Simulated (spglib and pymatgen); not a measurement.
```cif
data_Gd9Ni27
_chemical_formula_sum 'Gd9 Ni27'
_space_group_name_H-M_alt 'R-3m :H'
_space_group_IT_number 166
_space_group_name_Hall '-R 3 2"'
_cell_length_a 4.93884
_cell_length_b 4.93884
_cell_length_c 24.57164
_cell_angle_alpha 90.000
_cell_angle_beta 90.000
_cell_angle_gamma 120.000
loop_
_atom_site_label
_atom_site_type_symbol
_atom_site_symmetry_multiplicity
_atom_site_Wyckoff_symbol
_atom_site_fract_x
_atom_site_fract_y
_atom_site_fract_z
_atom_site_occupancy
Gd1 Gd 3 a 0.00000 0.00000 0.00000 1
Gd2 Gd 6 c 0.00000 0.00000 0.13884 1
Ni1 Ni 3 b 0.00000 0.00000 0.50000 1
Ni2 Ni 6 c 0.00000 0.00000 0.33285 1
Ni3 Ni 18 h 0.00048 0.50024 0.08164 1
```

Question: Decompose the zone-centre vibrations into irreducible representations and say which are IR or Raman active.

Answer: Point group -3m, 12 atoms in the primitive cell, 36 modes. Γ = 4A1g + A2g + 5Eg + A1u + 6A2u + 7Eu. Acoustic: A2u + Eu. IR active: 5A2u + 6Eu. Raman active: 4A1g + 5Eg. Silent: A2g + A1u. (Labels as in phonopy's character tables, standard setting.)

Structure: Materials Project mp-1101986, relaxed with DFT. By spglib and pymatgen, symprec 0.01 Å.
